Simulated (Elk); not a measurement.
Elk 10.2.4 runs on several systems. Levels: (1) DFT, PBE, all-electron FP-LAPW, Elk's shipped species files; (2) DFT, PBE, spin-polarised, all-electron FP-LAPW, Elk's shipped species files. Common settings: task = ground state, xctype = 20, maxscl = 100, mixtype = 3 (default), mixsdb = 5 (default), broydpm = [0.4, 0.15] (default), rgkmax = 7 (default), empty states an atom (nempty) = 4 (default), epspot (Hartree) = 1e-06 (default), epsengy (Hartree) = 0.0001 (default).

One run each, counts alone.

| no. | system | kind | level | swidth | ngridk | spinpol | reducebf | cell edges (Å) | k-points after symmetry | largest matrix size | valence states | layout | self-consistent loops |
|---|---|---|---|---|---|---|---|---|---|---|---|---|---|
| 1 | a generated cell (prototype structure at a guessed volume, not a measured phase) of YSe (space group P6/mmm) (Y3Se3), 6 atoms | compound, bulk | (1) | 0.001 Hartree | 4×4×4 | not set | not set | 6.8×6.8×5.4 | 12 | 633 | 65 | 4 threads, 1 BLAS thread | 19 |
| 2 | a generated cell (prototype structure at a guessed volume, not a measured phase) of In3Cu (space group P1 as run), 4 atoms | metal, bulk | (1) | 0.004 Hartree | 6×6×8 | not set | not set | 5.7×5.7×5.7 | 288 | 284 | 53 | 4 threads, 1 BLAS thread | 18 |
| 3 | a generated cell (prototype structure at a guessed volume, not a measured phase) of Gd2Ru (space group Fd-3m) (Gd4Ru2), 6 atoms, spin-polarised from a ferromagnetic start | metal, bulk, spin-polarised | (2) | 0.004 Hartree | 4×4×4 | true | 0.5 | 6.8×6.8×6.8 | 8 | 588 | 152 | 4 threads, 1 BLAS thread | 45 |
| 4 | a generated cell (prototype structure at a guessed volume, not a measured phase) of Li2S (space group P1 as run), 3 atoms | compound, bulk | (1) | 0.001 Hartree | 6×6×6 | not set | not set | 4.0×4.0×4.0 | 216 | 274 | 18 | 4 threads, 1 BLAS thread | 15 |
| 5 | a generated cell (prototype structure at a guessed volume, not a measured phase) of SrOs3 (space group P1 as run), 4 atoms | metal, bulk | (1) | 0.004 Hartree | 6×6×6 | not set | not set | 4.4×4.4×4.4 | 216 | 278 | 66 | 4 threads, 1 BLAS thread | 21 |
| 6 | a generated cell (prototype structure at a guessed volume, not a measured phase) of AlFe (space group R-3m), 2 atoms, spin-polarised from a ferromagnetic start | metal, bulk, spin-polarised | (2) | 0.004 Hartree | 10×10×10 | true | 0.5 | 4.6×4.6×4.6 | 116 | 122 | 42 | 4 threads, 1 BLAS thread | 21 |
| 7 | a generated cell (prototype structure at a guessed volume, not a measured phase) of HfSb (space group P1 as run) (Hf3Sb3), 6 atoms | compound, bulk | (1) | 0.001 Hartree | 4×4×4 | not set | not set | 6.1×6.1×4.9 | 64 | 458 | 86 | 4 threads, 1 BLAS thread | 20 |

Changes, each made alone in every run:
A. mixtype: 3 (default) → 1

**Question.** Where does each change help in self-consistent loops, and where does it hurt (bar: 25 % and three or more)?

**Answer.** 
- A helps for no system and costs for 1, 2, 4, 5, 6, 7; not converged: 3. Ratios by kind (compound, bulk: 1.3 to 1.7).

```
no.  before      A (ratio)
---  ------  -------------
1        19       25 (1.3)
2        18       35 (1.9)
3        45  not converged
4        15       22 (1.5)
5        21       76 (3.6)
6        21       36 (1.7)
7        20       34 (1.7)
```

Pairs with a ratio agree in their result (bars such as 2.0 meV/atom in energy, 0.050 μB in site moment sizes).
